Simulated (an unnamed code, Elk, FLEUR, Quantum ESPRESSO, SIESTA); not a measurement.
# One structure in several programs: Ca2Ge (Fm-3m, 3 atoms in the cell)

Self-consistent single point.

```
Ca2Ge
1.0
    0.00000     3.66486     3.66486
    3.66486     0.00000     3.66486
    3.66486     3.66486     0.00000
Ca Ge
2 1
Cartesian
  5.49729   5.49729   5.49729
  1.83243   1.83243   1.83243
  0.00000   0.00000   0.00000
```

Shared settings, as the unnamed code writes them: kpoints.mp_grid.grid = 4 4 4; magnetization.spin_orbit = true; scf.occupations.method = fixed. Potentials and cutoffs stand in the table.

```csv
code,model,pressure (GPa),gap on the mesh (eV),cutoff
SIESTA,"GGA PBEsol with spin-orbit coupling, numerical atomic orbitals DZP, PseudoDojo PBEsol fully relativistic norm-conserving potentials (rewritten from UPF to PSML)",–,0.314,grid 300 Ry
Quantum ESPRESSO,"PBEsol, spin-orbit coupling, PseudoDojo fully relativistic norm-conserving (PBESOL) pseudopotentials",-2.86,0.565,80 Ry
unnamed code,"PBEsol with spin-orbit coupling, default PAW files made with PBE",-2.86,0.565,default
Elk,"PBEsol, spin-orbit coupling in second variation, all-electron FP-LAPW, Elk's shipped species files, APW+lo basis with extra local orbitals",–,0.566,rgkmax 8
FLEUR,"PBEsol, all-electron FLAPW (FLEUR), scalar-relativistic valence with spin-orbit coupling in second variation",–,0.576,Kmax 3.8 1/bohr
```

A dash marks a value that a program does not give, or that is left out as unsure.

Gaps are read on the mesh.

The spread over the programs that give each value: pressure within 0.00 GPa; gap on the mesh within 0.262 eV.

SIESTA uses small atom-centred bases, whose incompleteness enters pressures, forces and empty levels differently from a plane-wave cutoff. Elk and FLEUR treat all electrons, but the usual bases taken here (sphere radii, linearisation, local orbitals, empty states) were not tested for convergence, so the values are no reference for the others. In the gap, SIESTA (by 0.251) lies more than 0.12 eV from the median of the plane-wave programs.

The starting cell comes from a database of computed structures (which also holds hypothetical and non-ambient phases and stackings), without a prior relaxation at this level. Its lattice was rescaled by a random factor within 2.5 % of one.

Keys are those of the unnamed code.
